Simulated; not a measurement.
Potential energy curve for SiH (cation, charge +1), singlet.

CASSCF(4,5)/def2-TZVP; RCCSD = CCSD on RHF/def2-TZVP, frozen core.

The active space was taken from AVAS on the full valence shells. The lowest solution found at each distance is kept, so the active orbitals can change their character along the curve. Natural occupation numbers of the active orbitals and the T1 diagnostic of RCCSD:

```csv
R / Å,occupations,T1
1.22,1.99 1.87 0.06 0.06 0.01,0.010
1.31,1.99 1.87 0.06 0.06 0.01,0.010
1.36,1.99 1.88 0.06 0.06 0.01,0.010
1.42,1.98 1.88 0.06 0.06 0.02,0.011
1.45,1.98 1.88 0.06 0.06 0.02,0.011
1.52,1.98 1.88 0.06 0.06 0.02,0.011
1.56,1.98 1.88 0.06 0.06 0.03,0.012
1.63,1.97 1.88 0.06 0.06 0.03,0.012
1.64,1.97 1.88 0.06 0.06 0.03,0.012
1.76,1.96 1.88 0.06 0.06 0.04,0.014
1.86,1.96 1.88 0.06 0.05 0.05,0.016
2.04,1.94 1.87 0.09 0.05 0.05,0.020
2.28,1.92 1.82 0.15 0.05 0.05,0.026
2.51,1.92 1.74 0.24 0.05 0.05,0.033
2.72,1.92 1.65 0.34 0.05 0.05,—
3.02,1.92 1.49 0.50 0.04 0.04,—
3.34,1.92 1.34 0.65 0.04 0.04,—
```

A dash means that the run gave no value there, or that the column was ended at a point which the program doubted or which failed a test of continuity chosen for this set; such a test can also cut sound points.

The T1 diagnostic of CCSD on the restricted reference of RCCSD exceeds 0.045 at 3.02 to 6.10 Å.
